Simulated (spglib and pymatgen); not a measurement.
# Ce2FeRu3 in R-3m

Space group R-3m, hexagonal axes (No. 166); a = b = 5.6130 Å, c = 11.5447 Å, α = β = 90.00°, γ = 120.00°

| atom | site | symmetry | x | y | z |
|---|---|---|---|---|---|
| Ce | 6c | 3m | 0.0000 | 0.0000 | 0.3661 |
| Fe | 3a | -3m | 0.0000 | 0.0000 | 0.0000 |
| Ru | 9d | .2/m | 0.5000 | 0.5000 | 0.5000 |

In the conventional cell, repeated periodically, the Ru atom at (0.5000, 0.5000, 0.5000) of the first cell is replaced by Sc; no atom relaxes.

**Question.** Give the symmetry of the changed crystal and its independent sites.

**Answer.** Monoclinic, point group 2/m (order 4, from 12), Pearson symbol mS36. Geometry alone; nothing is said of energy. Sites in one of the equivalent settings:

Space group C2/m (No. 12); a = 9.7220 Å, b = 5.6130 Å, c = 11.5447 Å, α = β = γ = 90.00°

```
atom  site  symmetry       x       y       z
----  ----  --------  ------  ------  ------
Ce      4i         m  0.3333  0.0000  0.3005
Ce      4i         m  0.3333  0.0000  0.0328
Fe      2a       2/m  0.0000  0.0000  0.0000
Ru      4i         m  0.1667  0.0000  0.8333
Ru      8j         1  0.0833  0.2500  0.1667
Ce      4i         m  0.0000  0.0000  0.3661
Fe      4i         m  0.1667  0.5000  0.3333
Sc      2d       2/m  0.0000  0.5000  0.5000
Ru      4f        -1  0.2500  0.2500  0.5000
```

Coordinates from mp-1226857 of the Materials Project (computed, not measured). Analysis: spglib and pymatgen, 0.01 Å.
